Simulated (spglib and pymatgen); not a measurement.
Space group Pnma (No. 62); a = 14.3689 Å, b = 6.0090 Å, c = 15.8138 Å, α = β = γ = 90.00°

| atom | site | symmetry | x | y | z |
|---|---|---|---|---|---|
| Cs | 4c | .m. | 0.0615 | 0.2500 | 0.9509 |
| Cs | 4c | .m. | 0.1174 | 0.2500 | 0.1880 |
| Cs | 4c | .m. | 0.3532 | 0.2500 | 0.0489 |
| Cs | 4c | .m. | 0.2264 | 0.7500 | 0.2936 |
| Cs | 4c | .m. | 0.0459 | 0.2500 | 0.6494 |
| Ge | 4c | .m. | 0.2606 | 0.2500 | 0.4358 |
| P | 4c | .m. | 0.1047 | 0.2500 | 0.4132 |
| P | 4c | .m. | 0.1932 | 0.7500 | 0.0727 |
| P | 4c | .m. | 0.3652 | 0.2500 | 0.3279 |

**Question.** Expand the sites to the full conventional cell.

**Answer.** 36 atoms, in fractional coordinates:

```json
[
 {"atom": "Cs", "x": "0.0615", "y": "0.2500", "z": "0.9509"},
 {"atom": "Cs", "x": "0.4385", "y": "0.7500", "z": "0.4509"},
 {"atom": "Cs", "x": "0.5615", "y": "0.2500", "z": "0.5491"},
 {"atom": "Cs", "x": "0.9385", "y": "0.7500", "z": "0.0491"},
 {"atom": "Cs", "x": "0.1174", "y": "0.2500", "z": "0.1880"},
 {"atom": "Cs", "x": "0.3826", "y": "0.7500", "z": "0.6880"},
 {"atom": "Cs", "x": "0.6174", "y": "0.2500", "z": "0.3120"},
 {"atom": "Cs", "x": "0.8826", "y": "0.7500", "z": "0.8120"},
 {"atom": "Cs", "x": "0.1468", "y": "0.7500", "z": "0.5489"},
 {"atom": "Cs", "x": "0.3532", "y": "0.2500", "z": "0.0489"},
 {"atom": "Cs", "x": "0.6468", "y": "0.7500", "z": "0.9511"},
 {"atom": "Cs", "x": "0.8532", "y": "0.2500", "z": "0.4511"},
 {"atom": "Cs", "x": "0.2264", "y": "0.7500", "z": "0.2936"},
 {"atom": "Cs", "x": "0.2736", "y": "0.2500", "z": "0.7936"},
 {"atom": "Cs", "x": "0.7264", "y": "0.7500", "z": "0.2064"},
 {"atom": "Cs", "x": "0.7736", "y": "0.2500", "z": "0.7064"},
 {"atom": "Cs", "x": "0.0459", "y": "0.2500", "z": "0.6494"},
 {"atom": "Cs", "x": "0.4541", "y": "0.7500", "z": "0.1494"},
 {"atom": "Cs", "x": "0.5459", "y": "0.2500", "z": "0.8506"},
 {"atom": "Cs", "x": "0.9541", "y": "0.7500", "z": "0.3506"},
 {"atom": "Ge", "x": "0.2394", "y": "0.7500", "z": "0.9358"},
 {"atom": "Ge", "x": "0.2606", "y": "0.2500", "z": "0.4358"},
 {"atom": "Ge", "x": "0.7394", "y": "0.7500", "z": "0.5642"},
 {"atom": "Ge", "x": "0.7606", "y": "0.2500", "z": "0.0642"},
 {"atom": "P", "x": "0.1047", "y": "0.2500", "z": "0.4132"},
 {"atom": "P", "x": "0.3953", "y": "0.7500", "z": "0.9132"},
 {"atom": "P", "x": "0.6047", "y": "0.2500", "z": "0.0868"},
 {"atom": "P", "x": "0.8953", "y": "0.7500", "z": "0.5868"},
 {"atom": "P", "x": "0.1932", "y": "0.7500", "z": "0.0727"},
 {"atom": "P", "x": "0.3068", "y": "0.2500", "z": "0.5727"},
 {"atom": "P", "x": "0.6932", "y": "0.7500", "z": "0.4273"},
 {"atom": "P", "x": "0.8068", "y": "0.2500", "z": "0.9273"},
 {"atom": "P", "x": "0.1348", "y": "0.7500", "z": "0.8279"},
 {"atom": "P", "x": "0.3652", "y": "0.2500", "z": "0.3279"},
 {"atom": "P", "x": "0.6348", "y": "0.7500", "z": "0.6721"},
 {"atom": "P", "x": "0.8652", "y": "0.2500", "z": "0.1721"}
]
```

Coordinates from mp-1202319 of the Materials Project (computed, not measured). Worked out with spglib and pymatgen to 0.01 Å.
